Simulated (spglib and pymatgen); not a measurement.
# PrMnCoGe$_{2}$: a form to analyse

```
CELL_PARAMETERS angstrom
     -2.03910     2.03910     5.28709
      2.03910    -2.03910     5.28709
      2.03910     2.03910    -5.28709
ATOMIC_POSITIONS crystal
  Pr 0.00000 0.00000 0.00000
  Mn 0.25000 0.75000 0.50000
  Co 0.75000 0.25000 0.50000
  Ge 0.62529 0.62529 0.00000
  Ge 0.37471 0.37471 0.00000
```

Question: Give the reciprocal lattice vectors (with 2π) and the volume of the Brillouin zone.

Answer: rows in 1/Å:
```
0.0000  1.5407  0.5942
1.5407  0.0000  0.5942
1.5407  1.5407  0.0000
```

Zone volume 2.821 Å⁻³.

Question: How many irreducible k-points remain of a Γ-centred 15×15×15 mesh, with time reversal?

Answer: 288 of 3375.

Coordinates from mp-1219804 of the Materials Project (computed, not measured). Analysis: spglib and pymatgen, 0.01 Å.
